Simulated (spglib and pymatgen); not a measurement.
# Rb(CoS)$_{2}$ in I4/mmm

Space group I4/mmm (No. 139); a = b = 3.712 Å, c = 14.111 Å, α = β = γ = 90.00°

```json
[
 {"atom": "Rb", "site": "2a", "symmetry": "4/mmm", "x": "0.0000", "y": "0.0000", "z": "0.0000"},
 {"atom": "Co", "site": "4d", "symmetry": "-4m2", "x": "0.0000", "y": "0.5000", "z": "0.2500"},
 {"atom": "S", "site": "4e", "symmetry": "4mm", "x": "0.0000", "y": "0.0000", "z": "0.3497"}
]
```

How many optical modes are there at Γ, of which symmetry, and which show in IR and Raman spectra?

Point group 4/mmm, 5 atoms in the primitive cell, 15 modes. Γ = A1g + B1g + 2Eg + 3A2u + 3Eu. Acoustic: A2u + Eu. IR active: 2A2u + 2Eu. Raman active: A1g + B1g + 2Eg. Silent: none. (Labels as in phonopy's character tables, standard setting.)

Structure: Materials Project mp-560663, relaxed with DFT. By spglib and pymatgen, symprec 0.01 Å.
